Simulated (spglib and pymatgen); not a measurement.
## Y$_{2}$Al in Pnma

Space group Pnma (No. 62); a = 6.609 Å, b = 5.113 Å, c = 9.490 Å, α = β = γ = 90.00°

| atom | site | symmetry | x | y | z |
|---|---|---|---|---|---|
| Y | 4c | .m. | 0.1870 | 0.7500 | 0.0728 |
| Y | 4c | .m. | 0.4726 | 0.2500 | 0.2075 |
| Al | 4c | .m. | 0.2098 | 0.7500 | 0.3957 |

In the conventional cell, repeated periodically, the Y atom at (0.4726, 0.2500, 0.2075) of the first cell is replaced by Sc; no atom relaxes.

Q: Give the symmetry of the changed crystal and its independent sites.

A: Monoclinic, point group m (order 2, from 8), Pearson symbol mP12. Sites in one of the equivalent settings:

Space group Pm (No. 6); a = 6.6092 Å, b = 5.1128 Å, c = 9.4903 Å, α = β = γ = 90.00°

| atom | site | symmetry | x | y | z |
|---|---|---|---|---|---|
| Y | 1b | m | 0.6870 | 0.5000 | 0.4272 |
| Y | 1a | m | 0.3130 | 0.0000 | 0.5728 |
| Y | 1a | m | 0.8130 | 0.0000 | 0.9272 |
| Y | 1b | m | 0.1870 | 0.5000 | 0.0728 |
| Y | 1b | m | 0.5274 | 0.5000 | 0.7925 |
| Sc | 1a | m | 0.4726 | 0.0000 | 0.2075 |
| Y | 1a | m | 0.9726 | 0.0000 | 0.2925 |
| Y | 1b | m | 0.0274 | 0.5000 | 0.7075 |
| Al | 1b | m | 0.2098 | 0.5000 | 0.3957 |
| Al | 1a | m | 0.7902 | 0.0000 | 0.6043 |
| Al | 1a | m | 0.2902 | 0.0000 | 0.8957 |
| Al | 1b | m | 0.7098 | 0.5000 | 0.1043 |

Coordinates from mp-11230 of the Materials Project (computed, not measured). (spglib and pymatgen; tolerance 0.01 Å.)
